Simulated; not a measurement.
The lowest singlet and triplet of AlF (SMILES [F][Al]); geometries from B3LYP-D3(BJ)/def2-TZVP, each state relaxed from the structure named, with no frequency check.
Singlet (charge 0, multiplicity 1):
| atom | x (Å) | y (Å) | z (Å) |
|---|---|---|---|
| F | 0.0000 | 0.0000 | -0.9878 |
| Al | 0.0000 | 0.0000 | 0.6838 |
Triplet (charge 0, multiplicity 3):
```xyz
2

F      0.0000     0.0000    -0.9844
Al     0.0000     0.0000     0.6815
```

A positive gap puts the triplet lower; no zero-point energy. R- takes a restricted singlet. U- takes an unrestricted singlet (broken symmetry where lower, unprojected). The triplet is unrestricted in single-reference levels.

Frozen-core correlation.

Codes used: the program. Values without a source in brackets are computed.

Task: Give the gap E(singlet) − E(triplet), adiabatic at the level R-CCSD(T)/cc-pV(Q+d)Z.

Result: -75.4 kcal/mol

Task: What is the computed gap E(singlet) − E(triplet), adiabatic (R-HF/cc-pV(T+d)Z)?

Result: -54.4 kcal/mol

Task: Predict the gap E(singlet) − E(triplet), adiabatic from U-r2SCAN/def2-TZVPP.

Result: -67.9 kcal/mol
